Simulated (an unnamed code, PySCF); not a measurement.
Isomers of C5H8: 1 is C1CC=CC1, 2 is C=C/C=C/C; one conformer of each (the lowest of an xTB search), B3LYP-D3(BJ)/def2-TZVP minima.
Isomer 1 (charge 0, multiplicity 1):
```xyz
13

C      0.879     1.025     0.132
C     -0.376     1.286    -0.216
C     -1.188     0.028    -0.395
C     -0.283    -1.063     0.225
C      1.139    -0.455     0.250
H      1.651     1.770     0.278
H     -0.778     2.275    -0.395
H     -1.377    -0.155    -1.459
H     -2.167     0.081     0.087
H     -0.328    -2.006    -0.319
H     -0.608    -1.261     1.247
H      1.747    -0.804    -0.593
H      1.689    -0.720     1.157
```
Isomer 2 (charge 0, multiplicity 1):
```xyz
13

C      1.22849    -2.05092     1.17584
C      0.50399    -0.93082     1.13426
C      0.15230    -0.22250    -0.08104
C     -0.57406     0.89835    -0.11398
C     -0.94866     1.64447    -1.35126
H      1.46319    -2.54103     2.11089
H      1.60881    -2.51074     0.27096
H      0.14052    -0.49962     2.06331
H      0.51318    -0.64837    -1.01451
H     -0.92810     1.31257     0.82727
H     -2.03578     1.71569    -1.45477
H     -0.55222     1.16152    -2.24530
H     -0.57166     2.67141    -1.32169
```

No zero-point or thermal terms.

Rows in 3-21G, STO-3G carry no dispersion term and start afresh at each structure.

The values were computed with the unnamed code with Gaussian orbitals; PySCF for 3-21G rows, STO-3G rows, the dispersion terms.

Problem. One of these levels gives 42.62 kcal/mol for the electronic energy of isomer 2 less that of isomer 1. Name it.
A) r2SCAN-D3(BJ)/def2-TZVPP
B) HF/STO-3G
C) HF/3-21G
D) B97M-V/def2-TZVPP

Solution. B, HF/STO-3G. The others give 12.31 (HF/3-21G), 10.40 (r2SCAN-D3(BJ)/def2-TZVPP), 9.41 (B97M-V/def2-TZVPP)
